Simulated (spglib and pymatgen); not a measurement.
Space group R3, hexagonal axes (No. 146); a = b = 6.423 Å, c = 7.909 Å, α = β = 90.00°, γ = 120.00°

```tsv
atom	site	symmetry	x	y	z
Fe	9b	1	0.0926	0.4121	0.0463
Si	3a	3.	0.0000	0.0000	0.1709
Si	9b	1	0.0699	0.6295	0.2743
Ir	3a	3.	0.0000	0.0000	0.8671
```

Question: Generate every atomic position in the conventional cell.

Answer: 24 atoms, in fractional coordinates:

```tsv
atom	x	y	z
Fe	0.0926	0.4121	0.0463
Fe	0.2546	0.0138	0.3796
Fe	0.3195	0.9074	0.0463
Fe	0.4259	0.0788	0.7130
Fe	0.5879	0.6805	0.0463
Fe	0.6528	0.5741	0.7130
Fe	0.7593	0.7454	0.3796
Fe	0.9212	0.3472	0.7130
Fe	0.9862	0.2407	0.3796
Si	0.0000	0.0000	0.1709
Si	0.3333	0.6667	0.8376
Si	0.6667	0.3333	0.5042
Si	0.0372	0.7737	0.6076
Si	0.0699	0.6295	0.2743
Si	0.2263	0.2634	0.6076
Si	0.3705	0.4404	0.2743
Si	0.4032	0.2962	0.9410
Si	0.5596	0.9301	0.2743
Si	0.7038	0.1071	0.9410
Si	0.7366	0.9628	0.6076
Si	0.8929	0.5968	0.9410
Ir	0.0000	0.0000	0.8671
Ir	0.3333	0.6667	0.5338
Ir	0.6667	0.3333	0.2004
```

Coordinates from mp-1225125 of the Materials Project (computed, not measured). (spglib and pymatgen; tolerance 0.01 Å.)
